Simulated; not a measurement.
# Deformation potentials of KBaLaWO6 (F-43m) by GW, part 2 of 3

Wanted: gap changes of KBaLaWO6 (F-43m) under several strains (per length; ions relaxed at each).

A semilocal functional, HSE06 and G0W0, plane waves, PAW. Known limits of the many-body steps: not at the basis limit; f levels unsure; no spin-orbit coupling.

So far. Step 12 (Hydrostatic +0.5 %: G0W0): The gap on the mesh goes from 2.51 eV to 3.69 eV, a correction of +1.18 eV. Between the two edge states, bare exchange in place of the xc potential would open the gap by 10.04 eV, and correlation takes back 8.86 eV. Step 13 (Hydrostatic +0.5 %: HSE06): The gap stands +1.29 eV against PBE.

## Step 14: Uniaxial along z -1.0 %: relaxing the ions

This step: DFT, PBE, plane waves, PAW; PAW set soft_1.

The cell differs from the one that the last finished run ended in (a 6.175 → 6.113 Å, b 6.175 → 6.113 Å, c 6.175 → 6.144 Å, γ 60.0 → 60.3°).

input.yaml

```yaml
crystal:
  lattice:
    - [0.0, 4.34454689, 4.3011014211]
    - [4.34454689, 0.0, 4.3011014211]
    - [4.34454689, 4.34454689, 0.0]
  atoms:
    - { symbol: K, position: [0.25, 0.25, 0.25] }
    - { symbol: Ba, position: [0.75, 0.75, 0.75] }
    - { symbol: La, position: [0.0, 0.0, 0.0] }
    - { symbol: W, position: [0.5, 0.5, 0.5] }
    - { symbol: O, position: [0.7239702255, 0.2760297745, 0.2760297745] }
    - { symbol: O, position: [0.2760297745, 0.7239702255, 0.7239702255] }
    - { symbol: O, position: [0.7239702255, 0.7239702255, 0.2760297745] }
    - { symbol: O, position: [0.2760297745, 0.2760297745, 0.7239702255] }
    - { symbol: O, position: [0.2760297745, 0.7239702255, 0.2760297745] }
    - { symbol: O, position: [0.7239702255, 0.2760297745, 0.7239702255] }
kpoints:
  mp_grid: { grid: [4, 4, 4] }
hamiltonian:
  xc: pbe
  pseudopotentials: { kind: paw, paw: { folder: soft_1 } }
scf:
  occupations: { method: fermi_dirac, width: 0.02 }
relax:
  f_tol: 0.01
```

Launch:

```bash
$ dft run input.yaml --threads 2 --pin off --max-ram 92160MiB --backend cuda --events-out ev --progress --plain --runs-dir out --devices 1 --max-vram 13GiB
```

Run time: 12 s. Hardware: 1 × NVIDIA H100 80GB HBM3 (shared by 6 runs) with 2 threads of AMD EPYC 7R13 (Zen 3), shared host; peak memory 1 GiB.

Relaxation path:

| step | energy less that of the first step (eV) | largest force component (eV/Å) |
| --- | --- | --- |
| 1 | 0.0000 | 0.2282 |
| 2 | -0.0017 | 0.0589 |
| 3 | -0.0020 | 0.0242 |
| 4 | -0.0021 | 0.0004 |

The run keeps the 8 symmetry operations that it works with, so distortions that break them were not tested.

## Step 15: Uniaxial along z -1.0 %: PBE

input.yaml

```yaml
crystal:
  lattice:
    - [0.0, 4.34454689, 4.3011014211]
    - [4.34454689, 0.0, 4.3011014211]
    - [4.34454689, 4.34454689, 0.0]
  atoms:
    - { symbol: K, position: [0.25, 0.25, 0.25] }
    - { symbol: Ba, position: [0.75, 0.75, 0.75] }
    - { symbol: La, position: [0.0, 0.0, 0.0] }
    - { symbol: W, position: [0.5, 0.5, 0.5] }
    - { symbol: O, position: [0.7238723758, 0.2761276242, 0.2761276242] }
    - { symbol: O, position: [0.2761276242, 0.7238723758, 0.7238723758] }
    - { symbol: O, position: [0.7250889553, 0.7250889553, 0.2749110447] }
    - { symbol: O, position: [0.2749110447, 0.2749110447, 0.7250889553] }
    - { symbol: O, position: [0.2761276242, 0.7238723758, 0.2761276242] }
    - { symbol: O, position: [0.7238723758, 0.2761276242, 0.7238723758] }
kpoints:
  mp_grid: { grid: [6, 6, 6] }
  band_path:
    path:
      - [0.0, 0.0, 0.0]
      - [-0.5, -0.5, 0.0]
      - [-0.375, -0.375, 0.25]
      - [-0.375, 0.0, 0.375]
      - [0.0, 0.0, 0.5]
      - [-0.5, -0.25, 0.25]
    npoints: 1
hamiltonian:
  xc: pbe
  pseudopotentials: { kind: paw, paw: { folder: soft_1 } }
scf:
  occupations: { method: fermi_dirac, width: 0.02 }
  n_extra_bands: 7
output:
  eigenvalues: true
  forces: true
  stress: true
```

The job ended after 6.7 s (1 × NVIDIA H100 80GB HBM3 (shared by 6 runs) with 2 threads; peak memory 0.99 GiB).

Numbers from this step:

| Property | Result |
| --- | --- |
| pressure | -0.5148 GPa |
| gap | 2.557 eV |
| valence top at | Γ |
| conduction bottom at | X |
| least direct gap | 2.591 eV |

The gap is indirect, with the least direct gap 0.03 eV higher.

## Step 16: Uniaxial along z -1.0 %: G0W0

This step: G0W0 on PBE, plane waves, PAW; PAW set soft_1.

input.yaml, the sections that differ from step 15:

```yaml
kpoints:
  mp_grid: { grid: [4, 4, 4] }
scf:
  occupations: { method: fixed }
gw:
  n_empty_bands: 616
  ecut_chi: 140
  qp_bands: [v3, c3]
  qp_kpoints: band_edges
  screening: { model: contour_deformation }
# crystal, hamiltonian: as in step 15
# output: removed
```

The job ended after 75 s (1 × NVIDIA H100 80GB HBM3 (shared by 6 runs) with 2 threads; peak memory 2.6 GiB; 1.9 min of CPU time).

Numbers from this step:

```
bands summed                                 : 656
RPA ε∞ on this mesh (eigenvalues)            : 4.398, 4.398, 4.411
plane waves in the screening matrix          : 609
G0W0 gap on the mesh                         : 3.752 eV
k of the valence top                         : 0, 0, 0
k of the conduction bottom                   : -0.5, -0.5, 0
starting gap on the mesh                     : 2.557 eV
least direct G0W0 gap on the computed points : 3.793 eV
```

The gap on the mesh goes from 2.56 eV to 3.75 eV, a correction of +1.20 eV. Between the two edge states, bare exchange in place of the xc potential would open the gap by 10.06 eV, and correlation takes back 8.86 eV.

## Step 17: Uniaxial along z -1.0 %: HSE06

This step: DFT, HSE06, plane waves, PAW; PAW set soft_1.

Changes to input.yaml since step 16:

```diff
@@ -18,4 +18,13 @@
   mp_grid: { grid: [4, 4, 4] }
+  band_path:
+    path:
+      - [0.0, 0.0, 0.0]
+      - [-0.5, -0.5, 0.0]
+      - [-0.375, -0.375, 0.25]
+      - [-0.375, 0.0, 0.375]
+      - [0.0, 0.0, 0.5]
+      - [-0.5, -0.25, 0.25]
+    npoints: 1
 hamiltonian:
-  xc: pbe
+  xc: hse06
   pseudopotentials: { kind: paw, paw: { folder: soft_1 } }
@@ -23,7 +32,4 @@
   occupations: { method: fixed }
-gw:
-  n_empty_bands: 616
-  ecut_chi: 140
-  qp_bands: [v3, c3]
-  qp_kpoints: band_edges
-  screening: { model: contour_deformation }
+  n_extra_bands: 7
+output:
+  eigenvalues: true
```

The job ended after 50 s (1 × NVIDIA H100 80GB HBM3 (shared by 6 runs) with 2 threads; peak memory 1.5 GiB; 77 s of CPU time).

Numbers from this step:

* gap: 3.859 eV
* valence top at: Γ
* conduction bottom at: X
* least direct gap: 3.893 eV

The gap stands +1.30 eV against PBE.

## Step 18: Biaxial in xy +0.5 %: relaxing the ions

This step: DFT, PBE, plane waves, PAW; PAW set soft_1.

The cell differs from the one that the last finished run ended in (a 6.113 → 6.159 Å, b 6.113 → 6.159 Å, c 6.144 → 6.175 Å).

input.yaml

```yaml
crystal:
  lattice:
    - [0.0, 4.3662696244, 4.34454689]
    - [4.3662696244, 0.0, 4.34454689]
    - [4.3662696244, 4.3662696244, 0.0]
  atoms:
    - { symbol: K, position: [0.25, 0.25, 0.25] }
    - { symbol: Ba, position: [0.75, 0.75, 0.75] }
    - { symbol: La, position: [0.0, 0.0, 0.0] }
    - { symbol: W, position: [0.5, 0.5, 0.5] }
    - { symbol: O, position: [0.7239702255, 0.2760297745, 0.2760297745] }
    - { symbol: O, position: [0.2760297745, 0.7239702255, 0.7239702255] }
    - { symbol: O, position: [0.7239702255, 0.7239702255, 0.2760297745] }
    - { symbol: O, position: [0.2760297745, 0.2760297745, 0.7239702255] }
    - { symbol: O, position: [0.2760297745, 0.7239702255, 0.2760297745] }
    - { symbol: O, position: [0.7239702255, 0.2760297745, 0.7239702255] }
kpoints:
  mp_grid: { grid: [4, 4, 4] }
hamiltonian:
  xc: pbe
  pseudopotentials: { kind: paw, paw: { folder: soft_1 } }
scf:
  occupations: { method: fermi_dirac, width: 0.02 }
relax:
  f_tol: 0.01
```

The job ended after 17 s (1 × NVIDIA H100 80GB HBM3 (shared by 6 runs) with 2 threads; peak memory 1 GiB; 20 s of CPU time).

Hardly anything moved in the relaxation; the energy changed by under 0.2 meV an atom.

## Step 19: Biaxial in xy +0.5 %: PBE

input.yaml

```yaml
crystal:
  lattice:
    - [0.0, 4.3662696244, 4.34454689]
    - [4.3662696244, 0.0, 4.34454689]
    - [4.3662696244, 4.3662696244, 0.0]
  atoms:
    - { symbol: K, position: [0.25, 0.25, 0.25] }
    - { symbol: Ba, position: [0.75, 0.75, 0.75] }
    - { symbol: La, position: [0.0, 0.0, 0.0] }
    - { symbol: W, position: [0.5, 0.5, 0.5] }
    - { symbol: O, position: [0.7234368885, 0.2765631115, 0.2765631115] }
    - { symbol: O, position: [0.2765631115, 0.7234368885, 0.7234368885] }
    - { symbol: O, position: [0.7240974407, 0.7240974407, 0.2759025593] }
    - { symbol: O, position: [0.2759025593, 0.2759025593, 0.7240974407] }
    - { symbol: O, position: [0.2765631115, 0.7234368885, 0.2765631115] }
    - { symbol: O, position: [0.7234368885, 0.2765631115, 0.7234368885] }
kpoints:
  mp_grid: { grid: [6, 6, 6] }
  band_path:
    path:
      - [0.0, 0.0, 0.0]
      - [-0.5, -0.5, 0.0]
      - [-0.375, -0.375, 0.25]
      - [-0.375, 0.0, 0.375]
      - [0.0, 0.0, 0.5]
      - [-0.5, -0.25, 0.25]
    npoints: 1
hamiltonian:
  xc: pbe
  pseudopotentials: { kind: paw, paw: { folder: soft_1 } }
scf:
  occupations: { method: fermi_dirac, width: 0.02 }
  n_extra_bands: 7
output:
  eigenvalues: true
  forces: true
  stress: true
  write_density: true
  write_potential: true
  elf: true
  volumetric_format: npy
```

Run time: 7.9 s. Hardware: 1 × NVIDIA H100 80GB HBM3 (shared by 6 runs) with 2 threads; peak memory 1.1 GiB; 7.7 s of CPU time.

This step gave:

| Item | Value |
| --- | --- |
| pressure | -2.780 GPa |
| gap | 2.520 eV |
| valence top at | Γ |
| conduction bottom at | X |
| least direct gap | 2.552 eV |

The gap is indirect, with the least direct gap 0.03 eV higher.

## Step 20: Biaxial in xy +0.5 %: G0W0

This step: G0W0 on PBE, plane waves, PAW; PAW set soft_1.

input.yaml, the sections that differ from step 19:

```yaml
kpoints:
  mp_grid: { grid: [4, 4, 4] }
scf:
  occupations: { method: fixed }
gw:
  n_empty_bands: 616
  ecut_chi: 140
  qp_bands: [v3, c3]
  qp_kpoints: band_edges
  screening: { model: contour_deformation }
# crystal, hamiltonian: as in step 19
# output: removed
```

It took 66 s on 1 × NVIDIA H100 80GB HBM3 (shared by 6 runs) with 2 threads; peak memory 2.6 GiB; 99 s of CPU time.

Numbers from this step:

```
bands summed                                 : 656
RPA ε∞ on this mesh (eigenvalues)            : 4.396, 4.396, 4.403
plane waves in the screening matrix          : 609
G0W0 gap on the mesh                         : 3.700 eV
k of the valence top                         : 0, 0, 0
k of the conduction bottom                   : -0.5, -0.5, 0
starting gap on the mesh                     : 2.520 eV
least direct G0W0 gap on the computed points : 3.739 eV
```

The gap on the mesh goes from 2.52 eV to 3.70 eV, a correction of +1.18 eV. Between the two edge states, bare exchange in place of the xc potential would open the gap by 10.04 eV, and correlation takes back 8.86 eV.

## Step 21: Biaxial in xy +0.5 %: HSE06

This step: DFT, HSE06, plane waves, PAW; PAW set soft_1.

Changes to input.yaml since step 20:

```diff
@@ -18,4 +18,13 @@
   mp_grid: { grid: [4, 4, 4] }
+  band_path:
+    path:
+      - [0.0, 0.0, 0.0]
+      - [-0.5, -0.5, 0.0]
+      - [-0.375, -0.375, 0.25]
+      - [-0.375, 0.0, 0.375]
+      - [0.0, 0.0, 0.5]
+      - [-0.5, -0.25, 0.25]
+    npoints: 1
 hamiltonian:
-  xc: pbe
+  xc: hse06
   pseudopotentials: { kind: paw, paw: { folder: soft_1 } }
@@ -23,7 +32,8 @@
   occupations: { method: fixed }
-gw:
-  n_empty_bands: 616
-  ecut_chi: 140
-  qp_bands: [v3, c3]
-  qp_kpoints: band_edges
-  screening: { model: contour_deformation }
+  n_extra_bands: 7
+output:
+  eigenvalues: true
+  write_density: true
+  write_potential: true
+  elf: true
+  volumetric_format: npy
```

Elapsed: 48 s, on 1 × NVIDIA H100 80GB HBM3 (shared by 6 runs) with 2 threads; peak memory 1.5 GiB; 69 s of CPU time.

Numbers from this step:

```yaml
gap: 3.814 eV
valence_top_at: Γ
conduction_bottom_at: X
least_direct_gap: 3.845 eV
```

The gap stands +1.29 eV against PBE.

## Step 22: Uniaxial along x +3.0 %: relaxing the ions

This step: DFT, PBE, plane waves, PAW; PAW set soft_1.

The cell differs from the one that the last finished run ended in (a 6.159 → 6.144 Å, b 6.159 → 6.237 Å, c 6.175 → 6.237 Å, α 59.9 → 59.0°, β 59.9 → 60.5°, γ 60.2 → 60.5°).

input.yaml

```yaml
crystal:
  lattice:
    - [0.0, 4.34454689, 4.34454689]
    - [4.4748832967, 0.0, 4.34454689]
    - [4.4748832967, 4.34454689, 0.0]
  atoms:
    - { symbol: K, position: [0.25, 0.25, 0.25] }
    - { symbol: Ba, position: [0.75, 0.75, 0.75] }
    - { symbol: La, position: [0.0, 0.0, 0.0] }
    - { symbol: W, position: [0.5, 0.5, 0.5] }
    - { symbol: O, position: [0.7239702255, 0.2760297745, 0.2760297745] }
    - { symbol: O, position: [0.2760297745, 0.7239702255, 0.7239702255] }
    - { symbol: O, position: [0.7239702255, 0.7239702255, 0.2760297745] }
    - { symbol: O, position: [0.2760297745, 0.2760297745, 0.7239702255] }
    - { symbol: O, position: [0.2760297745, 0.7239702255, 0.2760297745] }
    - { symbol: O, position: [0.7239702255, 0.2760297745, 0.7239702255] }
kpoints:
  mp_grid: { grid: [4, 4, 4] }
hamiltonian:
  xc: pbe
  pseudopotentials: { kind: paw, paw: { folder: soft_1 } }
scf:
  occupations: { method: fermi_dirac, width: 0.02 }
relax:
  f_tol: 0.01
output:
  write_density: true
  write_potential: true
  elf: true
  volumetric_format: npy
```

Wall time 13 s (1 × NVIDIA H100 80GB HBM3 (shared by 6 runs) with 2 threads); peak memory 1.1 GiB.

The steps of the relaxation:

| step | energy less that of the first step (eV) | largest force component (eV/Å) |
| --- | --- | --- |
| 1 | 0.0000 | 0.5314 |
| 2 | -0.0141 | 0.1729 |
| 3 | -0.0173 | 0.0867 |
| 4 | -0.0182 | 0.0180 |
| 5 | -0.0182 | 0.0005 |

The run keeps the 8 symmetry operations that it works with, so distortions that break them were not tested.

The atoms that moved most (Å):

| atom | dx | dy | dz | length |
| --- | --- | --- | --- | --- |
| O6 | -0.035 | 0.000 | 0.000 | 0.035 |
| O5 | 0.035 | 0.000 | 0.000 | 0.035 |

Final coordinates:

```cif
data_structure
_symmetry_space_group_name_H-M 'P 1'
_symmetry_Int_Tables_number 1
_cell_length_a 6.1441
_cell_length_b 6.2370
_cell_length_c 6.2370
_cell_angle_alpha 59.018
_cell_angle_beta 60.491
_cell_angle_gamma 60.491
_cell_volume 168.93
loop_
_atom_site_label
_atom_site_type_symbol
_atom_site_fract_x
_atom_site_fract_y
_atom_site_fract_z
_atom_site_occupancy
K1 K 0.25000 0.25000 0.25000 1
Ba2 Ba 0.75000 0.75000 0.75000 1
La3 La 0.00000 0.00000 0.00000 1
W4 W 0.50000 0.50000 0.50000 1
O5 O 0.72001 0.27999 0.27999 1
O6 O 0.27999 0.72001 0.72001 1
O7 O 0.72441 0.72441 0.27559 1
O8 O 0.27559 0.27559 0.72441 1
O9 O 0.27559 0.72441 0.27559 1
O10 O 0.72441 0.27559 0.72441 1
```

[end of part 2 of 3]

[Paths, hosts, dates, memory and timing lines, banners, echoed tables and standing remarks are left out of the program output.]

[Logs are printed without paths, hosts, clocks, repeated set-up lines and the standing remarks that a program may print on its own settings, such as how far it seeks lower states.]

[Runs of the session that timed out or met a known fault of the program may be left out.]

[Cells called generated may have been cut or substituted from an entry of the Crystallography Open Database or the Materials Project.]

[Hosts, paths, dates, database ids (printed as entryN), source tags and the programs' standing remarks are cut or masked in the printed files.]
